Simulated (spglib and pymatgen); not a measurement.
Consider the following.

```yaml
crystal:
  lattice:
    - [5.61773, 0.00000, 0.00000]
    - [-2.80887, 4.86510, 0.00000]
    - [0.00000, 0.00000, 13.84895]
  atoms:
    - { symbol: In, position: [0.00000, 0.00000, 0.25000] }
    - { symbol: In, position: [0.00000, 0.00000, 0.75000] }
    - { symbol: In, position: [0.33333, 0.66667, 0.25000] }
    - { symbol: In, position: [0.66667, 0.33333, 0.75000] }
    - { symbol: In, position: [0.33333, 0.66667, 0.91765] }
    - { symbol: In, position: [0.66667, 0.33333, 0.08235] }
    - { symbol: In, position: [0.66667, 0.33333, 0.41765] }
    - { symbol: In, position: [0.33333, 0.66667, 0.58235] }
    - { symbol: Pt, position: [0.16576, 0.33153, 0.09056] }
    - { symbol: Pt, position: [0.83424, 0.66847, 0.90944] }
    - { symbol: Pt, position: [0.83424, 0.16576, 0.59056] }
    - { symbol: Pt, position: [0.16576, 0.83424, 0.40944] }
    - { symbol: Pt, position: [0.66847, 0.83424, 0.09056] }
    - { symbol: Pt, position: [0.33153, 0.16576, 0.90944] }
    - { symbol: Pt, position: [0.83424, 0.66847, 0.59056] }
    - { symbol: Pt, position: [0.16576, 0.33153, 0.40944] }
    - { symbol: Pt, position: [0.16576, 0.83424, 0.09056] }
    - { symbol: Pt, position: [0.83424, 0.16576, 0.90944] }
    - { symbol: Pt, position: [0.33153, 0.16576, 0.59056] }
    - { symbol: Pt, position: [0.66847, 0.83424, 0.40944] }
```

**Question.** Reduce this cell to its standard setting and name the space group.

**Answer.** Hexagonal, point group 6/mmm, Pearson symbol hP20; the primitive cell holds 20 atoms. Sites, in one of the equivalent choices of origin:

Space group P6₃/mmc (No. 194); a = 5.618 Å, b = 5.618 Å, c = 13.849 Å, α = 90.00°, β = 90.00°, γ = 120.00°

```tsv
atom	site	symmetry	x	y	z
In	2b	-6m2	0.0000	0.0000	0.2500
In	2c	-6m2	0.3333	0.6667	0.2500
In	4f	3m.	0.6667	0.3333	0.0824
Pt	12k	.m.	0.1658	0.3315	0.0906
```

Structure: Materials Project mp-510439, relaxed with DFT. Analysis: spglib and pymatgen, 0.01 Å.
